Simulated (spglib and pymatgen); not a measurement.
```cif
data_Li2Mg6
_chemical_formula_sum 'Li2 Mg6'
_space_group_name_H-M_alt 'Imm2'
_space_group_IT_number 44
_space_group_name_Hall 'I 2 -2'
_cell_length_a 3.13947
_cell_length_b 10.11373
_cell_length_c 5.45525
_cell_angle_alpha 90.000
_cell_angle_beta 90.000
_cell_angle_gamma 90.000
loop_
_atom_site_label
_atom_site_type_symbol
_atom_site_symmetry_multiplicity
_atom_site_Wyckoff_symbol
_atom_site_fract_x
_atom_site_fract_y
_atom_site_fract_z
_atom_site_occupancy
Li1 Li 2 b 0.50000 0.00000 0.16837 1
Mg1 Mg 2 a 0.00000 0.00000 0.66455 1
Mg2 Mg 4 d 0.00000 0.24910 0.00020 1
```

**Question.** Decompose the zone-centre vibrations into irreducible representations and say which are IR or Raman active.

**Answer.** Point group mm2, 4 atoms in the primitive cell, 12 modes. Γ = 4A1 + A2 + 3B1 + 4B2. Acoustic: A1 + B1 + B2. IR active: 3A1 + 2B1 + 3B2. Raman active: 3A1 + A2 + 2B1 + 3B2. Silent: none. (Labels as in phonopy's character tables, standard setting.)

**Question.** Can this crystal be polar, piezoelectric or chiral, and how many independent tensor components has it?

**Answer.** 
| Property | Value |
|---|---|
| Point group | mm2 |
| Centre of inversion | no |
| Chiral (Sohncke) group | no |
| Spontaneous polarisation | allowed, components z |
| Dielectric tensor | 3 independent; non-zero ε11, ε22, ε33 |
| Piezoelectric tensor | 5 independent; non-zero d15, d24, d31, d32, d33 |
| Elastic tensor | 9 independent; non-zero C11, C12, C13, C22, C23, C33, C44, C55, C66 |

(Cartesian frame: a along x, b in the xy plane; Voigt indices.)

Coordinates from mp-1094596 of the Materials Project (computed, not measured). By spglib and pymatgen, symprec 0.01 Å.
